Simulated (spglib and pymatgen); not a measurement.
## CsSb$_{2}$F$_{7}$: a form to analyse

An unreduced description of a crystal follows.

```
CELL_PARAMETERS angstrom
     -2.83441    -9.14370    -4.32898
     -7.29172     2.18661    -4.24307
      0.66827   -17.60984    -9.47067
ATOMIC_POSITIONS crystal
  Cs 0.79134 0.35669 0.34034
  Cs 0.72018 0.85669 0.37592
  F  0.25576 0.10669 0.85813
  F  0.79576 0.31294 0.76935
  F  0.71576 0.90044 0.94691
  F  0.89076 0.81294 0.72185
  F  0.60308 0.69934 0.58645
  F  0.62372 0.07831 0.55261
  F  0.00132 0.57831 0.86381
  F  0.25576 0.60669 0.85813
  F  0.53784 0.19934 0.11907
  F  0.97368 0.01404 0.59719
  F  0.90844 0.51404 0.12981
  F  0.51020 0.63507 0.85245
  F  0.88780 0.13507 0.16365
  F  0.62076 0.40044 0.99441
  Sb 0.77080 0.84439 0.01647
  Sb 0.74072 0.36899 0.69979
  Sb 0.78992 0.34439 0.00691
  Sb 0.72160 0.86899 0.70935
```

Question: Determine the space group and list the independent atoms.

Answer: Monoclinic, point group 2/m, Pearson symbol mS40; the primitive cell holds 20 atoms. Sites, in one of the equivalent choices of origin:

Space group C2/c (No. 15); a = 20.006 Å, b = 6.425 Å, c = 5.889 Å, α = 90.00°, β = 91.55°, γ = 90.00°

```csv
atom,site,symmetry,x,y,z
Cs,4e,2,0.0000,0.7322,0.2500
Sb,8f,1,0.1659,0.2452,0.2377
F,8f,1,0.3715,0.4056,0.0284
F,8f,1,0.1520,0.5163,0.0927
F,8f,1,0.0688,0.2737,0.2937
F,4c,-1,0.2500,0.2500,0.0000
```

Coordinates from mp-561569 of the Materials Project (computed, not measured). Analysis: spglib and pymatgen, 0.01 Å.
